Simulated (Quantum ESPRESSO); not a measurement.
Quick settings and what they miss: CdPbF6 (R-3, 8 atoms in the cell)

Self-consistent single point.

```
CdPbF6
1.0
    2.64818     1.52893     5.12012
   -2.64818     1.52893     5.12012
    0.00000    -3.05785     5.12012
Cd Pb F
1 1 6
Cartesian
  0.00000   0.00000   7.68017
  0.00000   0.00000   0.00000
 -0.96454  -1.50849   9.01026
  0.96454   1.50849   6.35009
  1.78866  -0.08107   9.01026
 -1.78866   0.08107   6.35009
 -0.82412   1.58956   9.01026
  0.82412  -1.58956   6.35009
```

Method: PBEsol, GBRV 1.5 ultrasoft (PBESOL) pseudopotentials (plane waves; Quantum ESPRESSO).

Base settings: ecutwfc = 40 Ry; ecutrho = 200 Ry; occupations = fixed; potentials = {Cd: cd_pbesol_v1.uspp.F.UPF, Pb: pb_pbesol_v1.uspp.F.UPF, F: f_pbesol_v1.4.uspp.F.UPF}; K_POINTS = automatic 5 5 5 0 0 0; nbnd = 36; conv_thr = 1e-10 Ry.

Tight run (finer mesh or higher cutoff; not a proven limit): ecutwfc: 40 Ry → 56 Ry; ecutrho: 200 Ry → 280 Ry; conv_thr: 1e-10 Ry → 7.3e-11 Ry; K_POINTS: automatic 5 5 5 0 0 0 → automatic 7 7 7 0 0 0. It gave top of the valence band (on the code's own zero) 1.55 eV; gap on the k-point mesh 2.35 eV; pressure -0.53 GPa; largest force (vector length) 0.062 eV/Å.

Quick runs, as changes from the base:
- A: the base itself
- B: K_POINTS: automatic 5 5 5 0 0 0 → automatic 4 4 4 0 0 0
- C: ecutwfc: 40 Ry → 24 Ry; ecutrho: 200 Ry → 120 Ry; K_POINTS: automatic 5 5 5 0 0 0 → automatic 1 1 1 0 0 0
- D: ecutwfc: 40 Ry → 32 Ry; ecutrho: 200 Ry → 160 Ry; K_POINTS: automatic 5 5 5 0 0 0 → automatic 2 2 2 0 0 0
- E: ecutwfc: 40 Ry → 20 Ry; ecutrho: 200 Ry → 100 Ry; conv_thr: 1e-10 Ry → 7.3e-06 Ry; pseudopotentials: {Cd: cd_pbesol_v1.uspp.F.UPF, Pb: pb_pbesol_v1.uspp.F.UPF, F: f_pbesol_v1.4.uspp.F.UPF} → {Cd: cd_lda_v1.uspp.F.UPF, Pb: pb_lda_v1.uspp.F.UPF, F: f_lda_v1.4.uspp.F.UPF}; K_POINTS: automatic 5 5 5 0 0 0 → automatic 4 4 4 1 1 1 [LDA (PZ)]

Dashes: time of C, D, E, under 30 s; energy of E, another energy zero; pressure of E, not trusted under this conv_thr with d or f elements.

Gaps are read on each run's own mesh, which may miss the band edges.

† marks runs with another functional, U, potentials or spin treatment: their distance from the tight run is not a convergence error alone.

The count of work is k-points × plane waves × bands × iterations; it is no time. Core times come from one kind of shared machine and are given to one figure; runs under 30 s give none.

The starting cell comes from a database of computed structures (which also holds hypothetical and non-ambient phases and stackings), without a prior relaxation at this level. Its lattice was rescaled by a random factor within 2.5 % of one. Spin-orbit coupling is off.

| run | energy less tight (meV/atom) | pressure less tight (GPa) | largest miss in a force vector (eV/Å) | gap on the mesh less tight (eV) | count of work / tight | core time / tight (rough) |
|---|---|---|---|---|---|---|
| A | 9.1 | -0.15 | 0.001 | -0.001 | 0.21 | 0.2 |
| B | 9.1 | -0.15 | 0.001 | -0.001 | 0.13 | 0.2 |
| C | 1262.4 | -51.63 | 0.255 | -0.125 | 0.0042 | – |
| D | 101.3 | -6.51 | 0.029 | -0.009 | 0.026 | – |
| E† | – | – | 0.348 | 0.071 | 0.023 | – |

Among the runs at the tight run's level, the energy misses run from 9.1 to 1262.4 meV/atom.

Left out of this page: 1 run of the series outside the window shown, repeating another row's setting, or not comparable.
